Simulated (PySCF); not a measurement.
Gas-phase reaction: CCl3 + 4 C2H4 = 3 CH2Cl + 2 C3H5 (allyl)

Energies from PySCF (xtb for GFN2), thermal terms from the rigid-rotor harmonic-oscillator model, ideal gas at 1 bar. † marks an energy on the PBE0/def2-TZVP geometry and frequencies; other levels use their own. Open shells (unrestricted): CCl3 (multiplicity 2), CH2Cl (multiplicity 2), C3H5 (allyl) (multiplicity 2); the rest are closed-shell singlets. GFN2 has no spin-polarisation term. B3LYP is the form with VWN-RPA correlation. CH2Cl: computed as isolated molecules; such fragments, hydroxides, amides, oligomers or adducts are transient or little studied in the gas.

| level | ΔH°(298 K), kJ |
|---|---|
| B3LYP/def2-TZVP† | 352 |
| GFN2-xTB | 521 |
| PBE/def2-TZVP† | 357 |
| PBE0/def2-QZVP† | [?] |
| LDA/def2-TZVP† | [?] |

Question: What belongs in the gaps?

Answer: 
- PBE0/def2-QZVP†, ΔH°(298 K), kJ: 328
- LDA/def2-TZVP†, ΔH°(298 K), kJ: 412
